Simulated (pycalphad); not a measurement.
# Effect of Ti content in Fe-Ti

All values are pycalphad results on the COST 507 light-alloy database (1999) (1 atm), not direct measurements. The data set is of 1999 and partly superseded. Amounts are mole fractions of atoms. Kinetics are ignored, which matters at the lower temperatures.

One of these alloys has its liquidus at 1693 K, its solidus at 1579 K, and holds LAVES_C14 0.83, BCC_A2 0.17 at 710 K. Which?
A) Fe-81.75Ti (at.%)
B) Fe-13.63Ti (at.%)
C) Fe-27.25Ti (at.%)
D) Fe-54.5Ti (at.%)

C, Fe-27.25Ti (at.%). The others: Fe-13.63Ti (at.%), liquidus 1591, solidus 1564; Fe-54.5Ti (at.%), liquidus 1582, solidus 1349; Fe-81.75Ti (at.%), liquidus 1563, solidus 1411

Database names, with the compositions (at.%) that they take in these runs: LAVES_C14: Fe 67-73 Ti 27-33. BCC_A2 is bcc.
